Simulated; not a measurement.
Reaction: C2H2Cl2 ((E)-1,2-dichloroethene, SMILES Cl/C=C/Cl) → Cl (doublet) + C2H2Cl (SMILES [C](=C/Cl)/[H], doublet) (the C-Cl bond breaks)
Each species at its own B3LYP-D3(BJ)/def2-TZVP minimum.

Total energies in hartree. Open shells are spin-unrestricted; no spin-orbit coupling. Correlated methods leave the cores frozen. No relativity. The restricted determinant of C2H2Cl2 (Cl/C=C/Cl, singlet) is unstable towards broken spin symmetry in at least one set run. The UHF reference of C2H2Cl ([H]/[C]=C\Cl, doublet) is spin-contaminated (<S^2> up to 0.20 over the pure value in the sets run).

```tsv
species	HF/cc-pV(T+d)Z	CCSD(T)/cc-pV(T+d)Z	HF/cc-pV(Q+d)Z	CCSD(T)/cc-pV(Q+d)Z	CCSD(T)/cc-pV(D+d)Z	CCSDT(Q)/cc-pV(D+d)Z
1: C2H2Cl2 ((E)-1,2-dichloroethene, SMILES Cl/C=C/Cl)	-995.93629	-996.71035	-995.94843	-996.77956	-996.48586	-996.48829
2: Cl (doublet)	-459.48556	-459.67356	-459.48916	-459.69449	-459.60403	-459.60445
3: C2H2Cl (SMILES [H]/[C]=C\Cl, doublet)	-536.35607	-536.88771	-536.36458	-536.93252	-536.73917	-536.74177
```

Work out the bond dissociation energy (electronic) in kcal/mol: take Hartree-Fock from cc-pV(Q+d)Z, extrapolate the CCSD(T) correlation energy as X^-3 (X = 3, 4), and add CCSDT(Q) - CCSD(T) in cc-pV(D+d)Z. 1 hartree = 627.51 kcal/mol.


Species 1: correlation (64·(-0.83113) - 27·(-0.77406))/37 = -0.87278; step -0.00243; E1 = -995.94843 + (-0.87278) + (-0.00243) = -996.82364
Species 2: correlation (64·(-0.20533) - 27·(-0.18800))/37 = -0.21798; step -0.00042; E2 = -459.48916 + (-0.21798) + (-0.00042) = -459.70756
Species 3: correlation (64·(-0.56794) - 27·(-0.53164))/37 = -0.59443; step -0.00260; E3 = -536.36458 + (-0.59443) + (-0.00260) = -536.96161
-1·E1 +1·E2 +1·E3 = 0.15447 hartree = 96.9 kcal/mol.
